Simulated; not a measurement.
Dissociation curve of SiH (cation, charge +1), singlet.

- RMP2 = MP2 on RHF/def2-TZVP, frozen core
- CASSCF(4,5)/def2-TZVP
- RCCSDT(Q) = CCSDT(Q) on RHF/def2-TZVP, frozen core

Energies are in kJ/mol, each relative to the lowest point of its own curve near equilibrium.

```tsv
R / Å	RMP2	CASSCF(4,5)	RCCSDT(Q)
1.22	104.0	110.3	105.5
1.31	41.4	46.3	42.8
1.36	20.7	24.7	22.0
1.42	6.1	8.7	7.0
1.45	2.1	4.0	(withheld)
1.52	0.0	0.0	0.0
1.56	2.4	1.3	1.9
1.63	11.6	8.2	10.0
1.64	13.3	(withheld)	11.6
1.76	40.2	32.0	35.9
1.86	68.5	56.1	61.3
2.04	125.5	104.1	111.2
2.28	202.4	165.9	174.2
2.51	(withheld)	214.8	223.4
2.72	321.4	248.3	—
3.02	379.2	279.2	—
3.34	419.7	(withheld)	—
3.77	444.8	—	—
4.17	444.6	—	—
4.62	(withheld)	—	—
5.44	362.2	—	—
6.10	(withheld)	—	—
```

Problem. Complete the blanks.

Solution. 
- 1.45, RCCSDT(Q): 2.8
- 1.64, CASSCF(4,5): 9.6
- 2.51, RMP2: 269.3
- 3.34, CASSCF(4,5): 296.3
- 4.62, RMP2: 425.3
- 6.10, RMP2: 302.0

A dash means that the run gave no value there, or that the column was ended at a point which the program doubted or which failed a test of continuity chosen for this set; such a test can also cut sound points.

The restricted form behind RMP2 keeps the bonding electrons paired and can't separate into open-shell fragments. The T1 diagnostic of CCSD on the restricted reference of RMP2, RCCSDT(Q) exceeds 0.045 at 3.02 to 6.10 Å.
